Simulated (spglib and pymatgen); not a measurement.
```
Hf2(SeS)3
1.0
    5.38649     0.00000     0.00000
    0.00000     3.69176     0.00000
   -1.11752     0.00000     9.49811
Hf Se S
2 3 3
Direct
  0.72050   0.50000   0.34470
  0.28090   0.00000   0.65800
  0.47280   0.00000   0.16720
  0.24040   0.50000   0.44660
  0.76120   0.00000   0.55670
  0.12150   0.50000   0.81900
  0.89320   0.00000   0.19170
  0.50960   0.50000   0.81610
```

**Question.** Compute the reciprocal basis b1, b2, b3 (a_i·b_j = 2π δ_ij).

**Answer.** rows in 1/Å:
```
1.1665  0.0000  0.1372
0.0000  1.7019  0.0000
0.0000  0.0000  0.6615
```

Zone volume 1.313 Å⁻³.

**Question.** How many irreducible k-points remain of a Γ-centred 4×6×3 mesh, with time reversal?

**Answer.** 28 of 72.

Coordinates from mp-1224418 of the Materials Project (computed, not measured). Analysis: spglib and pymatgen, 0.01 Å.
